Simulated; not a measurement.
# A hypothetical structure for BeCdO2

Starting from a made-up structure for BeCdO2, the aim is the relaxed cell, its shortest contacts and, where a second run follows, its electronic structure.

Method: DFT, PBE, plane-wave PAW, files of the set soft_1, scalar-relativistic, no spin, cell and ions relaxed at zero pressure; PAW set soft_1, in the first sound run; inputs show where later runs differ.

## Step 1: The starting structure

Symmetry: P3m1, No. 156, trigonal system. The conventional cell has a = 3.318 Å, b = 3.318 Å, c = 5.359 Å, α = 90.00°, β = 90.00°, γ = 120.00°. Nearest to Cd lie 4 O at 2.04 to 2.10 Å. Nearest to O lie 1 Be at 1.85 Å and 3 Cd at 2.10 Å. Nearest to O lie 3 Be at 2.01 Å and 1 Cd at 2.04 Å. Be has 4 O at 1.85 to 2.01 Å nearest. Farther neighbours and most contacts between anions are not listed.

## Step 2: Relaxation of the guess

The guessed cell has no reason to be at equilibrium. It is relaxed with the atoms, within the space group of the guess.

input.yaml

```yaml
crystal:
  lattice:
    - [3.318, 0.0, 0.0]
    - [-1.659, 2.87347229, 0.0]
    - [0.0, 0.0, 5.359]
  atoms:
    - { symbol: Cd, position: [0.0, 0.0, 0.4823] }
    - { symbol: O, position: [0.333333333, 0.666666667, 0.6414] }
    - { symbol: O, position: [0.0, 0.0, 0.1011] }
    - { symbol: Be, position: [0.333333333, 0.666666667, 0.9858] }
kpoints:
  mp_grid: { grid: [9, 9, 5] }
scf:
  occupations: { method: fermi_dirac, width: 0.05 }
hamiltonian:
  xc: pbe
  pseudopotentials: { kind: paw, paw: { folder: soft_1 } }
relax:
  f_tol: 0.015
  max_steps: 70
  cell: {}
output:
  forces: true
  stress: true
```

Command:

```console
> dft run input.yaml --threads 4 --pin off --max-ram 8192MiB --backend cpu --events-out ev --progress --plain --runs-dir out
```

Numbers of over 12 decimals in the logs are rounded to 6 here.

The log of the run:

```text
Engine: dft, aarch64-unknown-linux-gnu
Pseudopotentials: kind: paw
Pseudopotential: Cd, paw, valence charge 20, recommended cutoff 420 eV (normal), soft_1/Cd.paw
Pseudopotential: O, paw, valence charge 6, recommended cutoff 420 eV (normal), soft_1/O.paw
Pseudopotential: Be, paw, valence charge 2, recommended cutoff 420 eV (normal), soft_1/Be.paw
Functional definition: PBE
  parameter kappa = 0.804
  parameter beta = 0.066725
  exchange = pbe_x(kappa = kappa, mu = beta*pi^2/3)
  correlation = pbe_c(beta = beta)
Crystal: 4 atoms, lattice volume = 51.094 Å³
Basis set: ecut = 420 eV, 989 PW (Γ), exchange–correlation on 48×48×72 points (8 copies of the dense FFT grid, shifted against one another)
Bands: 21, of which v1, the nominal top of the filled ones, is band 17 counted from 1 (16 counted from 0)
Symmetry: 6 space group operations
Space group: P3m1 (ITA 156), of the structure as read, at distance tolerance 3.7e-5 Å
k-points: 50 of 405 (time reversal used)
Non-local potential: Cd, projectors of the file, l = 0: 3, l = 1: 2, l = 2: 2, l = 3: 1
Non-local potential: O, projectors of the file, l = 0: 2, l = 1: 2, l = 2: 1
Non-local potential: Be, projectors of the file, l = 0: 2, l = 1: 2, l = 2: 1
PAW form: soft (Blöchl's): semilocal exchange-correlation on the pseudo side does not see the compensation charge
PAW one-centre angular grid: Cd, 590 points (default); XC on 64 Gauss nodes
PAW one-centre angular grid: O, 110 points (default); XC on 64 Gauss nodes
PAW one-centre angular grid: Be, 110 points (default); XC on 64 Gauss nodes
Initial density: superposition of atomic densities (chi_scale 0.1, normalization cell, long waves kept (reshape's long-wave potential 0.34 eV rms))
Initial wavefunctions: pseudopotential atomic-orbital guess
Functional: x = pbe(κ = 0.804, μ = 0.219515), c = pbe(β = 0.066725)
SCF iter   1: F=—  HF=-9484.373153 eV  |F-HF|=—  |Δ(HF+E_count)|=         —  Δρ=9.77e-2  dr2=5.82e0  ethr=3.10e-3  ⟨swp⟩=6.0  Hψ=4714  notcnv=0
preconditioner: auto → Resta (q_TF=auto, 2.549 Å⁻¹)  ε∞=4.3  [insulator: Δε(μ)=0.942 eV  Ē_g=14.603 eV  σ=0.050 eV  W_gap=1.00  n_scr=22 (ndim 8)  ℏωp=26.5 eV  f_vac=0.000  D(μ)=0.00/eV (n_scr^D=0)  ε∞_Penn≈4.3]
SCF iter   2: F=—  HF=-9482.645188 eV  |F-HF|=—  |Δ(HF+E_count)|=    1.73e0  Δρ=3.18e-2  dr2=1.03e0  ethr=3.10e-3  ⟨swp⟩=3.0  Hψ=2620  notcnv=0
SCF iter   3: F=—  HF=-9482.403893 eV  |F-HF|=—  |Δ(HF+E_count)|=   2.41e-1  Δρ=1.25e-2  dr2=1.88e-1  ethr=3.04e-3  ⟨swp⟩=3.7  Hψ=1836  notcnv=0
SCF iter   4: F=—  HF=-9482.361392 eV  |F-HF|=—  |Δ(HF+E_count)|=   4.25e-2  Δρ=3.13e-3  dr2=1.05e-2  ethr=5.53e-4  ⟨swp⟩=3.2  Hψ=2229  notcnv=0
SCF iter   5: F=—  HF=-9482.360667 eV  |F-HF|=—  |Δ(HF+E_count)|=   7.25e-4  Δρ=1.04e-3  dr2=7.13e-4  ethr=3.10e-5  ⟨swp⟩=2.1  Hψ=1527  notcnv=0
SCF iter   6: F=—  HF=-9482.360696 eV  |F-HF|=—  |Δ(HF+E_count)|=   2.95e-5  Δρ=3.07e-4  dr2=6.16e-5  ethr=2.10e-6  ⟨swp⟩=2.0  Hψ=1607  notcnv=0
SCF iter   7: F=—  HF=-9482.360690 eV  |F-HF|=—  |Δ(HF+E_count)|=   6.65e-6  Δρ=6.00e-5  dr2=1.88e-6  ethr=1.81e-7  ⟨swp⟩=2.2  Hψ=1570  notcnv=0
SCF iter   8: F=—  HF=-9482.360693 eV  |F-HF|=—  |Δ(HF+E_count)|=   3.12e-6  Δρ=1.43e-5  dr2=1.02e-7  ethr=5.54e-9  ⟨swp⟩=2.0  Hψ=1672  notcnv=0
SCF iter   9: F=-9482.360693 eV  HF=-9482.360693 eV  |F-HF|=7.97e-9  |Δ(HF+E_count)|=   1.52e-7  Δρ=5.15e-6  dr2=1.17e-8  ethr=2.94e-10  ⟨swp⟩=4.0  Hψ=3496  notcnv=0
SCF 1 converged in 9 iterations: F = -9482.360693 eV  dr2 = 1.17e-8
  greatest PAW one-centre occupation: 1.000 electrons in one spin orbital (limit 2), on the Cd atom at site 0 (counted from 0), in its partial waves of l = 0
relax step   1: F+E_penalty+E_count = -9482.36069308 eV  Δ(F+E_penalty+E_count) = +0.000e0 eV  max|allowed force component| = 3.729e0 eV/Å  Δτ_max = 0.0000 Å  P = -2.836 GPa  Ω = 51.094 Å³  (9 SCF iters, dr2 threshold 1.00e-7 eV, accepted)
Crystal: 4 atoms, lattice volume = 48.278 Å³
Basis set: ecut = 420 eV, 953 PW (Γ), exchange–correlation on 48×48×72 points (8 copies of the dense FFT grid, shifted against one another)
Initial density: handed on by an earlier stage of this run
Initial wavefunctions: those handed on with the density
iter 1 solved again at ethr=2.39e-4 eV; its pass at ethr=3.10e-3 eV (dr2=8.13e-2 eV) is discarded
SCF iter   1: F=—  HF=-9483.141591 eV  |F-HF|=—  |Δ(HF+E_count)|=         —  Δρ=1.64e-2  dr2=8.20e-2  ethr=2.39e-4  ⟨swp⟩=1.0  Hψ=5703  notcnv=0
preconditioner: auto → Resta (q_TF=auto, 2.573 Å⁻¹)  ε∞=5.2  [insulator: Δε(μ)=0.797 eV  Ē_g=13.304 eV  σ=0.050 eV  W_gap=1.00  n_scr=22 (ndim 8)  ℏωp=27.3 eV  f_vac=0.019  D(μ)=0.00/eV (n_scr^D=0)  ε∞_Penn≈5.2]
SCF iter   2: F=—  HF=-9483.127824 eV  |F-HF|=—  |Δ(HF+E_count)|=   1.38e-2  Δρ=7.92e-3  dr2=1.74e-2  ethr=2.39e-4  ⟨swp⟩=2.0  Hψ=1559  notcnv=0
SCF iter   3: F=—  HF=-9483.126668 eV  |F-HF|=—  |Δ(HF+E_count)|=   1.16e-3  Δρ=3.73e-3  dr2=4.12e-3  ethr=5.10e-5  ⟨swp⟩=2.9  Hψ=1921  notcnv=0
SCF iter   4: F=—  HF=-9483.126840 eV  |F-HF|=—  |Δ(HF+E_count)|=   1.72e-4  Δρ=9.13e-4  dr2=3.35e-4  ethr=1.21e-5  ⟨swp⟩=2.2  Hψ=1667  notcnv=0
SCF iter   5: F=—  HF=-9483.126873 eV  |F-HF|=—  |Δ(HF+E_count)|=   3.34e-5  Δρ=5.69e-4  dr2=1.40e-4  ethr=9.85e-7  ⟨swp⟩=2.0  Hψ=1674  notcnv=0
SCF iter   6: F=—  HF=-9483.126871 eV  |F-HF|=—  |Δ(HF+E_count)|=   2.40e-6  Δρ=1.26e-4  dr2=7.68e-6  ethr=4.12e-7  ⟨swp⟩=2.0  Hψ=1515  notcnv=0
SCF iter   7: F=—  HF=-9483.126879 eV  |F-HF|=—  |Δ(HF+E_count)|=   8.08e-6  Δρ=4.78e-5  dr2=9.34e-7  ethr=2.26e-8  ⟨swp⟩=2.0  Hψ=1628  notcnv=0
SCF iter   8: F=-9483.126879 eV  HF=-9483.126879 eV  |F-HF|=5.39e-8  |Δ(HF+E_count)|=   2.14e-7  Δρ=1.10e-5  dr2=7.14e-8  ethr=1.18e-9  ⟨swp⟩=4.0  Hψ=3499  notcnv=0
SCF 2 converged in 8 iterations: F = -9483.126879 eV  dr2 = 7.14e-8
relax step   2: F+E_penalty+E_count = -9483.12687928 eV  Δ(F+E_penalty+E_count) = -7.662e-1 eV  max|allowed force component| = 1.796e0 eV/Å  Δτ_max = 0.1684 Å  P = -4.202 GPa  Ω = 48.278 Å³  energy of the carried Pulay correction = +5.223e-3 eV  (8 SCF iters, dr2 threshold 4.00e-7 eV, accepted)
Crystal: 4 atoms, lattice volume = 44.755 Å³
Basis set: ecut = 420 eV, 871 PW (Γ), exchange–correlation on 48×48×72 points (8 copies of the dense FFT grid, shifted against one another)
iter 1 solved again at ethr=2.57e-4 eV; its pass at ethr=3.10e-3 eV (dr2=8.73e-2 eV) is discarded
SCF iter   1: F=—  HF=-9483.334408 eV  |F-HF|=—  |Δ(HF+E_count)|=         —  Δρ=1.60e-2  dr2=8.82e-2  ethr=2.57e-4  ⟨swp⟩=1.0  Hψ=5733  notcnv=0
preconditioner: auto → none  [insulator: Δε(μ)=0.792 eV  Ē_g=13.944 eV  σ=0.050 eV  W_gap=1.00  n_scr=10 (ndim 8)  ℏωp=28.3 eV  f_vac=0.004  D(μ)=0.00/eV (n_scr^D=0)  ε∞_Penn≈5.1]
SCF iter   2: F=—  HF=-9483.313543 eV  |F-HF|=—  |Δ(HF+E_count)|=   2.09e-2  Δρ=6.38e-3  dr2=8.02e-3  ethr=2.57e-4  ⟨swp⟩=2.0  Hψ=1800  notcnv=0
SCF iter   3: F=—  HF=-9483.314301 eV  |F-HF|=—  |Δ(HF+E_count)|=   7.58e-4  Δρ=2.65e-3  dr2=1.29e-3  ethr=2.36e-5  ⟨swp⟩=2.9  Hψ=1873  notcnv=0
SCF iter   4: F=—  HF=-9483.314853 eV  |F-HF|=—  |Δ(HF+E_count)|=   5.52e-4  Δρ=5.00e-4  dr2=1.23e-4  ethr=3.78e-6  ⟨swp⟩=2.3  Hψ=1665  notcnv=0
SCF iter   5: F=—  HF=-9483.314791 eV  |F-HF|=—  |Δ(HF+E_count)|=   6.19e-5  Δρ=1.30e-4  dr2=3.70e-6  ethr=3.60e-7  ⟨swp⟩=2.0  Hψ=1345  notcnv=0
SCF iter   6: F=-9483.314794 eV  HF=-9483.314794 eV  |F-HF|=3.80e-8  |Δ(HF+E_count)|=   3.46e-6  Δρ=2.29e-5  dr2=1.76e-7  ethr=1.18e-9  ⟨swp⟩=4.4  Hψ=3641  notcnv=0
SCF 3 converged in 6 iterations: F = -9483.314794 eV  dr2 = 1.76e-7
relax step   3: F+E_penalty+E_count = -9483.31479444 eV  Δ(F+E_penalty+E_count) = -1.879e-1 eV  max|allowed force component| = 1.518e0 eV/Å  Δτ_max = 0.1435 Å  P = +2.308 GPa  Ω = 44.755 Å³  energy of the carried Pulay correction = +1.219e-2 eV  (6 SCF iters, dr2 threshold 4.00e-7 eV, accepted)
[...]
relax step   4: F+E_penalty+E_count = -9483.37712591 eV  Δ(F+E_penalty+E_count) = -6.233e-2 eV  max|allowed force component| = 4.128e-1 eV/Å  Δτ_max = 0.0673 Å  P = +0.001 GPa  Ω = 45.300 Å³  energy of the carried Pulay correction = +1.108e-2 eV  (7 SCF iters, dr2 threshold 4.00e-7 eV, accepted)
[...]
relax step   5: F+E_penalty+E_count = -9483.38419368 eV  Δ(F+E_penalty+E_count) = -7.068e-3 eV  max|allowed force component| = 8.852e-2 eV/Å  Δτ_max = 0.0153 Å  P = -0.287 GPa  Ω = 45.387 Å³  energy of the carried Pulay correction = +1.090e-2 eV  (6 SCF iters, dr2 threshold 4.00e-7 eV, accepted)
[...]
relax step   6: F+E_penalty+E_count = -9483.38460723 eV  Δ(F+E_penalty+E_count) = -4.135e-4 eV  max|allowed force component| = 2.345e-2 eV/Å  Δτ_max = 0.0035 Å  P = +0.143 GPa  Ω = 45.304 Å³  energy of the carried Pulay correction = +1.107e-2 eV  (5 SCF iters, dr2 threshold 4.00e-7 eV, accepted)
[...]
relax step   7: F+E_penalty+E_count = -9483.38457593 eV  Δ(F+E_penalty+E_count) = +3.129e-5 eV  max|allowed force component| = 7.062e-3 eV/Å  Δτ_max = 0.0011 Å  P = -0.019 GPa  Ω = 45.338 Å³  energy of the carried Pulay correction = +1.100e-2 eV  (4 SCF iters, dr2 threshold 1.35e-7 eV, accepted)
[...]
relax step   8: F+E_penalty+E_count = -9483.38011823 eV  Δ(F+E_penalty+E_count) = +4.458e-3 eV  max|allowed force component| = 7.563e-3 eV/Å  Δτ_max = 0.0000 Å  P = -0.222 GPa  Ω = 45.338 Å³  stress off target by 2.83e-1 GPa  SCF on the basis re-selected at this cell (its energy is not comparable with the rows above)  (8 SCF iters)
[...]
relax step   9: F+E_penalty+E_count = -9483.38040140 eV  Δ(F+E_penalty+E_count) = -2.832e-4 eV  max|allowed force component| = 4.841e-3 eV/Å  Δτ_max = 0.0006 Å  P = -0.023 GPa  Ω = 45.248 Å³  energy of the carried Pulay correction = +1.888e-4 eV  (5 SCF iters, dr2 threshold 2.00e-7 eV, accepted)
iter 1 solved again at ethr=9.83e-8 eV; its pass at ethr=3.10e-3 eV (dr2=3.34e-5 eV) is discarded
SCF iter   1: F=—  HF=-9483.380104 eV  |F-HF|=—  |Δ(HF+E_count)|=         —  Δρ=1.42e-5  dr2=2.94e-8  ethr=9.83e-8  ⟨swp⟩=3.0  Hψ=7498  notcnv=0
preconditioner: auto → none  [insulator: Δε(μ)=0.821 eV  Ē_g=13.943 eV  σ=0.050 eV  W_gap=1.00  n_scr=10 (ndim 8)  ℏωp=28.1 eV  f_vac=0.013  D(μ)=0.00/eV (n_scr^D=0)  ε∞_Penn≈5.1]
SCF iter   2: F=—  HF=-9483.380248 eV  |F-HF|=—  |Δ(HF+E_count)|=   1.45e-4  Δρ=8.24e-6  dr2=2.17e-8  ethr=8.65e-11  ⟨swp⟩=2.7  Hψ=1951  notcnv=0
SCF iter   3: F=—  HF=-9483.380248 eV  |F-HF|=—  |Δ(HF+E_count)|=   1.83e-9  Δρ=4.77e-6  dr2=4.25e-9  ethr=6.39e-11  ⟨swp⟩=2.0  Hψ=1481  notcnv=0
SCF iter   4: F=—  HF=-9483.380248 eV  |F-HF|=—  |Δ(HF+E_count)|=   2.15e-9  Δρ=1.95e-6  dr2=6.47e-10  ethr=1.25e-11  ⟨swp⟩=2.0  Hψ=1325  notcnv=0
SCF iter   5: F=—  HF=-9483.380248 eV  |F-HF|=—  |Δ(HF+E_count)|=  6.09e-10  Δρ=9.03e-7  dr2=2.23e-10  ethr=1.90e-12  ⟨swp⟩=2.0  Hψ=1433  notcnv=0
SCF iter   6: F=—  HF=-9483.380248 eV  |F-HF|=—  |Δ(HF+E_count)|=  4.55e-11  Δρ=3.85e-7  dr2=4.28e-11  ethr=1.00e-12  ⟨swp⟩=2.0  Hψ=1288  notcnv=0
SCF iter   7: F=-9483.380248 eV  HF=-9483.380248 eV  |F-HF|=1.82e-12  |Δ(HF+E_count)|=  3.64e-12  Δρ=1.94e-7  dr2=8.12e-12  ethr=1.00e-12  ⟨swp⟩=4.0  Hψ=3431  notcnv=0
SCF 10 converged in 7 iterations: F = -9483.380248 eV  dr2 = 8.12e-12
relax step  10: F+E_penalty+E_count = -9483.38024835 eV  Δ(F+E_penalty+E_count) = +1.530e-4 eV  max|allowed force component| = 4.760e-3 eV/Å  Δτ_max = 0.0000 Å  P = -0.028 GPa  Ω = 45.248 Å³  stress off target by 3.63e-2 GPa  SCF on the basis re-selected at this cell (its energy is not comparable with the rows above)  (7 SCF iters)
basis re-selected at this cell: Δ(F+E_penalty+E_count) = +1.530e-4 eV, ΔP = -0.005 GPa vs the last step (what re-selecting the basis moved, of the pressure what is left beyond the Pulay correction that the steps carried, after the strain that the cell walked since its last selection, with what the two solves' SCF thresholds leave and, on support functions, any second-order correction that the steps lacked; it is no m [...]
SCF converged after 7 iterations
Free energy (F): -9483.380248 eV
Harris-Foulkes:  -9483.380248 eV  (|F-HF|=1.82e-12)
Internal energy: -9483.380244 eV  (E = F + TS)
E sigma→0 (E₀):  -9483.380246 eV
Entropy (-TS):   -0.000005 eV (-0.001 meV/atom)
Fermi energy:    9.189102 eV
--- Per-component energies (eV) ---
  E_band       = -442.853558
  E_kinetic    = 796.854532
  E_local      = -4436.633103  (includes V_loc(G=0)·N_el)
  E_nonlocal   = 229.820082
  E_hartree    = 2005.416572
  E_xc         = -319.716433
  E_vxc        = -398.999918  (∫ρ·V_xc dr)
  E_paw        = -4483.321845  (= ΣΔE_a)
  E_vpaw       = -644.730115  (= ΣTr[D̂ρ^β])
  E_aug_tail   = 0.001775  (compensation charges beyond the density's cutoff)
  E_ewald      = -3275.801824
  E_smearing   = -0.000005  (= −TS)
  E_closure    = 0.000000  (closes the sum)
  Σ components = -9483.380248   (vs F -9483.380248, Δ=0.00e0)
--- Forces (eV/Å), atoms counted from 1 ---
  atom   1  Cd     0.00000000    -0.00000000    -0.00476144
  atom   2  O     -0.00000000     0.00000000     0.00242863
  atom   3  O     -0.00000000    -0.00000000     0.00037895
  atom   4  Be     0.00000000    -0.00000000     0.00194703
  max |Σ_I F_I| component: 6.83e-6 eV/Å
--- Stress (GPa, compression-positive) ---
       -0.036290      -0.000000       0.000000
        0.000000      -0.036290      -0.000000
        0.000000      -0.000000      -0.011989
  P = ⅓ Tr σ = -0.0282 GPa (-0.282 kbar)
--- Relaxed structure (8 steps of the walk, 8 accepted, 2 SCFs on fresh bases) ---
  F+E_penalty+E_count = -9483.38024835 eV   max|allowed force component| = 4.760e-3 eV/Å   (the final SCF, on the basis selected at the relaxed cell)
  cell:  # Å, volume = 45.2483 Å³
    - [3.087305, 0, -1.9838544423460437e-17]
    - [-1.543653, 2.673685, 9.919272211730226e-18]
    - [-3.20418202413577e-17, 0, 5.481661]
  atoms:
    - { symbol: Cd, position: [-2.1284595585161695e-17, -1.8503717085702407e-17, 0.468869] }
    - { symbol: O, position: [0.333333, 0.666667, 0.691875] }
    - { symbol: O, position: [-2.40805441038057e-17, -1.8503717085702407e-17, 0.074166] }
    - { symbol: Be, position: [0.333333, 0.666667, 0.975690] }
```

It took 12 s on 4 threads of Arm Neoverse V2, shared host; peak memory 0.38 GiB.

Step by step:

```
step  energy less that of the first step (eV)  largest force component (eV/Å)  pressure (GPa)  volume (Å³)
   1                                   0.0000                          3.7288           -2.84        51.09
   2                                  -0.7662                          1.7965           -4.20        48.28
   3                                  -0.9541                          1.5177            2.31        44.76
   4                                  -1.0164                          0.4128            0.00        45.30
   5                                  -1.0235                          0.0885           -0.29        45.39
   6                                  -1.0239                          0.0235            0.14        45.30
   7                                  -1.0239                          0.0071           -0.02        45.34
  8*                                  -1.0194                          0.0076           -0.22        45.34
   9                                  -1.0197                          0.0048           -0.02        45.25
 10*                                  -1.0196                          0.0048           -0.03        45.25
```

Relaxation steps marked * repeat the geometry before them on a plane-wave basis chosen anew for their cell, so energy and pressure can jump there.

Forces are held to the 6 operations that the run works with; a distortion that breaks them can't arise in this run.

```
conventional cell, symmetrised  before  after   change
                         a (Å)   3.318  3.087   -7.0 %
                         b (Å)   3.318  3.087   -7.0 %
                         c (Å)   5.359  5.482   +2.3 %
              volume (Å³/atom)   12.77  11.31  -11.4 %
```

The atoms that moved most (Å, as changes of fractional coordinates times the final cell):

```
atom     dx     dy      dz  length
  O2  0.000  0.000   0.277   0.277
  O3  0.000  0.000  -0.148   0.148
 Cd1  0.000  0.000  -0.074   0.074
 Be4  0.000  0.000  -0.055   0.055
```

The relaxed structure:

```cif
data_structure
_symmetry_space_group_name_H-M 'P 1'
_symmetry_Int_Tables_number 1
_cell_length_a 3.0873
_cell_length_b 3.0873
_cell_length_c 5.4817
_cell_angle_alpha 90.000
_cell_angle_beta 90.000
_cell_angle_gamma 120.000
_cell_volume 45.25
loop_
_atom_site_label
_atom_site_type_symbol
_atom_site_fract_x
_atom_site_fract_y
_atom_site_fract_z
_atom_site_occupancy
Cd1 Cd 0.00000 0.00000 0.46887 1
O2 O 0.33333 0.66667 0.69187 1
O3 O 0.00000 0.00000 0.07417 1
Be4 Be 0.33333 0.66667 0.97569 1
```

Numbers from this step:

| Item | Value |
| --- | --- |
| free energy | -9483.3802 eV |
| Fermi energy | 9.189 eV |
| gap by band count | 0.8211 eV |
| electrons | 34 |
| symmetry operations | 6 |
| pressure | -0.02819 GPa |

Shortest distances by pair of elements, guess and relaxed (not always the same contact):

```
 pair  guess (Å)  relaxed (Å)
 Be–O      1.846        1.556
 Cd–O      2.043        2.161
  O–O      3.121        2.751
Cd–Cd      3.318        3.087
Be–Be      3.318        3.087
```

The relaxation ends with a largest force component of 0.0048 eV/Å and a pressure of -0.03 GPa.

(Continued in part 2 of 2.)

[Logs are printed without paths, hosts, clocks, repeated set-up lines and the standing remarks that a program may print on its own settings, such as how far it seeks lower states.]

[Hosts, paths, dates, database ids (printed as entryN), source tags and the programs' standing remarks are cut or masked in the printed files.]
